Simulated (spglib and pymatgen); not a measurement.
```cif
data_AsMn4P3
_chemical_formula_sum 'Mn4 P3 As1'
_space_group_name_H-M_alt 'Pm'
_space_group_IT_number 6
_space_group_name_Hall 'P -2y'
_cell_length_a 5.27233
_cell_length_b 3.24531
_cell_length_c 5.90978
_cell_angle_alpha 90.000
_cell_angle_beta 90.002
_cell_angle_gamma 90.000
loop_
_space_group_symop_operation_xyz
  'x, y, z'
  'x, -y, z'
loop_
_atom_site_label
_atom_site_type_symbol
_atom_site_symmetry_multiplicity
_atom_site_Wyckoff_symbol
_atom_site_fract_x
_atom_site_fract_y
_atom_site_fract_z
_atom_site_occupancy
Mn1 Mn 1 b 0.50160 0.50000 0.69170 1
Mn2 Mn 1 b 0.00900 0.50000 0.79580 1
Mn3 Mn 1 a 0.48940 0.00000 0.31500 1
Mn4 Mn 1 a 0.00890 0.00000 0.20000 1
P1 P 1 b 0.18930 0.50000 0.42850 1
P2 P 1 a 0.30420 0.00000 0.92130 1
P3 P 1 a 0.80800 0.00000 0.57290 1
As1 As 1 b 0.68970 0.50000 0.07480 1
```

**Question.** Decompose the zone-centre vibrations into irreducible representations and say which are IR or Raman active.

**Answer.** Point group m, 8 atoms in the primitive cell, 24 modes. Γ = 16A' + 8A''. Acoustic: 2A' + A''. IR active: 14A' + 7A''. Raman active: 14A' + 7A''. Silent: none. (Labels as in phonopy's character tables, standard setting.)

The structure is the DFT-relaxed one (GGA, GGA+U or r2SCAN) of Materials Project entry mp-1221760. By spglib and pymatgen, symprec 0.01 Å.
